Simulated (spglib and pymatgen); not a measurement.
Simulated powder pattern, Cu Kα1, λ = 1.54056 Å (kinematic, ideal powder, no thermal factors, no anomalous dispersion; the 14 strongest lines at most, above 1 %, up to 2θ = 90°):

| 2θ (°) | I/Imax (%) |
|---|---|
| 11.34 | 80 |
| 18.10 | 71 |
| 26.88 | 85 |
| 27.81 | 100 |
| 28.33 | 35 |
| 28.91 | 50 |
| 37.13 | 32 |
| 40.92 | 79 |
| 47.35 | 32 |
| 47.36 | 26 |
| 49.28 | 29 |
| 49.45 | 45 |
| 49.84 | 31 |
| 55.30 | 23 |

Problem. To which candidate does the pattern belong?
A. KLaF4, Pnma (No. 62), a = 6.2956 Å, b = 3.8354 Å, c = 15.5881 Å, α = β = γ = 90.00°
B. K3YF6, P2₁/c (No. 14), a = 6.2823 Å, b = 6.5670 Å, c = 10.7795 Å, α = γ = 90.00°, β = 124.17°
C. K2ZrF6, C2/c (No. 15), a = 6.5426 Å, b = 11.3894 Å, c = 6.9419 Å, α = γ = 90.00°, β = 90.53°
D. K2HfF6, C2/c (No. 15), a = 6.5232 Å, b = 11.3354 Å, c = 6.8310 Å, α = γ = 90.00°, β = 90.92°

Solution. A, KLaF4, Pnma (No. 62), a = 6.2956 Å, b = 3.8354 Å, c = 15.5881 Å, α = β = γ = 90.00°

Other candidates: K2ZrF6, DFT-relaxed, Materials Project mp-5450; K2HfF6, DFT-relaxed, Materials Project mp-14128; K3YF6, DFT-relaxed, Materials Project mp-13230.

Structure: Materials Project mp-1211260, relaxed with DFT. (spglib and pymatgen; tolerance 0.01 Å.)
